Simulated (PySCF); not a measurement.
H5Si2, charge -1.

```xyz
7

Si    -1.0924     0.0071     0.0000
Si     1.2724    -0.1345     0.0000
H     -1.7433    -0.6926     1.1796
H     -1.7433    -0.6926    -1.1796
H     -1.8131     1.3473     0.0000
H      1.3898     0.9107     1.1321
H      1.3898     0.9107    -1.1321
```
Charge -1, spin multiplicity 1.

Geometry optimised at PBE0-D3(BJ)/def2-SVPD.

All values below come from PySCF with HF/pcSseg-2. Non-relativistic, no solvent.

Computed absolute GIAO shielding of each atom: isotropic value and principal components (ppm):
```tsv
atom	σ(iso)	σ11	σ22	σ33	span
Si1	464.0	416.1	448.7	527.2	111.2
Si2	577.0	552.2	578.5	600.5	48.3
H3	28.7	26.1	26.7	33.4	7.3
H4	28.7	26.1	26.7	33.4	7.3
H5	28.2	25.0	26.1	33.4	8.4
H6	30.5	27.2	28.9	35.5	8.4
H7	30.5	27.2	28.9	35.5	8.4
```
